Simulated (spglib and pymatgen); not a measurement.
A powder of CaPt$_{2}$ is cubic.

Simulated powder pattern, Fe Kα, λ = 1.93735 Å (kinematic, ideal powder, no thermal factors, no anomalous dispersion; the 18 strongest lines at most, above 1 %, up to 2θ = 90°):

| 2θ (°) | I/Imax (%) |
|---|---|
| 25.30 | 98 |
| 41.91 | 2.8 |
| 49.59 | 100 |
| 51.95 | 88 |
| 60.77 | 34 |
| 66.89 | 24 |
| 82.15 | 34 |

Q: Assign Miller indices and find the cell.

A: With 1/d² = (h² + k² + l²)/a², the values of sin²θ stand in the ratios 3 : 8 : 11 : 12 : 16 : 19 : 27. Centring F, a = b = c = 7.6610 Å, α = β = γ = 90.00°. Lines: 25.30° (111), 41.91° (220), 49.59° (311), 51.95° (222), 60.77° (400), 66.89° (331), 82.15° (511)+(333). The structure behind the pattern has space group Fd-3m, origin choice 1 (No. 227); the lines alone need not fix it.

The structure is the DFT-relaxed one (GGA, GGA+U or r2SCAN) of Materials Project entry mp-842. By spglib and pymatgen, symprec 0.01 Å.
